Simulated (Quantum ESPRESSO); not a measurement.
Field gradients of NaInH8(NF3)2 from a PBE PAW density (pw.x of a modified build of Quantum ESPRESSO, JTH datasets) with the all-electron reconstruction of Petrilli and co-workers. The input of pw.x:

```
&CONTROL
  calculation = 'scf'
  prefix = 'x'
  pseudo_dir = './pseudo'
  outdir = './out'
  tprnfor = .true.
/
&SYSTEM
  ibrav = 0
  nat = 18
  ntyp = 5
  ecutwfc = 60
  ecutrho = 240
  occupations = 'fixed'
  nbnd = 45
/
&ELECTRONS
  conv_thr = 1e-11
/
ATOMIC_SPECIES
Na 22.990 Na.GGA_PBE-JTH.UPF
In 114.818 In.GGA_PBE-JTH.UPF
H 1.008 H.GGA_PBE-JTH.UPF
N 14.007 N.GGA_PBE-JTH.UPF
F 18.998 F.GGA_PBE-JTH.UPF
CELL_PARAMETERS angstrom
    0.000000000000     4.427531950000     4.296021100000
    4.427531950000     0.000000000000     4.296021100000
    4.427531950000     4.427531950000     0.000000000000
ATOMIC_POSITIONS crystal
Na     0.000000000000     0.000000000000     0.000000000000
In     0.500000000000     0.500000000000     0.500000000000
H      0.180743728300     0.180743728300     0.453315848100
H      0.819256271700     0.819256271700     0.546684151900
H      0.814803304700     0.546684151900     0.819256271700
H      0.185196695300     0.453315848100     0.180743728300
H      0.180743728300     0.180743728300     0.185196695300
H      0.819256271700     0.819256271700     0.814803304700
H      0.546684151900     0.814803304700     0.819256271700
H      0.453315848100     0.185196695300     0.180743728300
N      0.250000000000     0.250000000000     0.250000000000
N      0.750000000000     0.750000000000     0.750000000000
F      0.256733655300     0.256733655300     0.743266344700
F      0.743266344700     0.743266344700     0.256733655300
F      0.739959728800     0.260040271200     0.260040271200
F      0.260040271200     0.739959728800     0.739959728800
F      0.260040271200     0.739959728800     0.260040271200
F      0.739959728800     0.260040271200     0.739959728800
K_POINTS automatic
5 5 5 0 0 0
```
The cell was made here from a computed Materials Project entry: strained by -2 % along the cube axis and by +1 % across it, atoms relaxed (PBE without dispersion, pw.x of Quantum ESPRESSO, symmetry kept). The parent is NaInH8(NF3)2 in Fm-3m; whether this form has been observed was not checked. Stability against distortions was not tested.

Vzz is the sum of three terms, each taken along its main axis: the smooth valence density, the ions (nucleus and frozen core) with the augmentation charges of all other spheres, and the all-electron minus smooth density in the atom's own sphere. The split hangs on the datasets.  Cores are frozen. Against all-electron runs on small test molecules, this scheme's |Vzz| missed by −17 % on In, −3 to +1 % on H, −6 to +4 % (−29 % in KF) on F. Na had no test against all-electron runs. Spin–orbit coupling is left out, a limit on In.

```json
[
 {"site": "Na (atom 1)", "smooth valence density": "-0.046", "ions and other spheres": "0.043", "own sphere": "___", "Vzz (a.u.)": "___"},
 {"site": "In (atom 2)", "smooth valence density": "-0.020", "ions and other spheres": "0.020", "own sphere": "___", "Vzz (a.u.)": "___"},
 {"site": "H (atoms 3, 4, 5, 6, 7, 8, …)", "smooth valence density": "-1.061", "ions and other spheres": "1.382", "own sphere": "___", "Vzz (a.u.)": "___"},
 {"site": "F1 (atoms 13, 14)", "smooth valence density": "-0.198", "ions and other spheres": "0.347", "own sphere": "___", "Vzz (a.u.)": "___"},
 {"site": "F2 (atoms 15, 16, 17, 18)", "smooth valence density": "-0.169", "ions and other spheres": "0.314", "own sphere": "___", "Vzz (a.u.)": "___"}
]
```

Complete the blanks.


- Na (atom 1), own sphere: -0.060
- Na (atom 1), Vzz (a.u.): -0.063
- In (atom 2), own sphere: -0.229
- In (atom 2), Vzz (a.u.): -0.229
- H (atoms 3, 4, 5, 6, 7, 8, …), own sphere: -0.004
- H (atoms 3, 4, 5, 6, 7, 8, …), Vzz (a.u.): 0.317
- F1 (atoms 13, 14), own sphere: 0.692
- F1 (atoms 13, 14), Vzz (a.u.): 0.842
- F2 (atoms 15, 16, 17, 18), own sphere: 0.684
- F2 (atoms 15, 16, 17, 18), Vzz (a.u.): 0.829
